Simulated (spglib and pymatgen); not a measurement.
Space group I4₁32 (No. 214); a = b = c = 11.9284 Å, α = β = γ = 90.00°

```tsv
atom	site	symmetry	x	y	z
Pr	24g	..2	0.1118	0.3618	0.1250
P	8a	.32	0.1250	0.1250	0.1250
Br	24h	..2	0.1180	0.1320	0.6250
```

Primitive lattice vectors (Å):
```
-5.9642   5.9642   5.9642
 5.9642  -5.9642   5.9642
 5.9642   5.9642  -5.9642
```

Problem. Compute the reciprocal basis b1, b2, b3 (a_i·b_j = 2π δ_ij).

Solution. rows in 1/Å:
```
0.0000  0.5267  0.5267
0.5267  0.0000  0.5267
0.5267  0.5267  0.0000
```

Zone volume 0.2923 Å⁻³.

Problem. Reduce the Γ-centred 6×6×6 Monkhorst–Pack mesh by symmetry and time reversal: how many points are left?

Solution. 16 of 216.

Coordinates from mp-1209777 of the Materials Project (computed, not measured). By spglib and pymatgen, symprec 0.01 Å.
